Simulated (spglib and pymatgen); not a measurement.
Ho2Ga8Fe: a form to analyse

Input:

```
CELL_PARAMETERS angstrom
      4.24593     0.00000     0.00000
      0.00000     4.24593     0.00000
      0.00000     0.00000    11.06580
ATOMIC_POSITIONS crystal
  Ho 0.00000 0.00000 0.69502
  Ho 0.00000 0.00000 0.30498
  Ga 0.50000 0.00000 0.50000
  Ga 0.00000 0.50000 0.50000
  Ga 0.50000 0.50000 0.69985
  Ga 0.50000 0.50000 0.30015
  Ga 0.50000 0.00000 0.88503
  Ga 0.50000 0.00000 0.11497
  Ga 0.00000 0.50000 0.88503
  Ga 0.00000 0.50000 0.11497
  Fe 0.00000 0.00000 0.00000
```

**Question.** What is the symmetry of this crystal? Give space group, standard cell and sites.

**Answer.** Tetragonal, point group 4/mmm, Pearson symbol tP11; the primitive cell holds 11 atoms. Sites, in one of the equivalent choices of origin:

Space group P4/mmm (No. 123); a = b = 4.2459 Å, c = 11.0658 Å, α = β = γ = 90.00°

```csv
atom,site,symmetry,x,y,z
Ho,2g,4mm,0.0000,0.0000,0.3050
Ga,2e,mmm.,0.0000,0.5000,0.5000
Ga,2h,4mm,0.5000,0.5000,0.3002
Ga,4i,2mm.,0.0000,0.5000,0.1150
Fe,1a,4/mmm,0.0000,0.0000,0.0000
```

Coordinates from mp-1102211 of the Materials Project (computed, not measured). (spglib and pymatgen; tolerance 0.01 Å.)
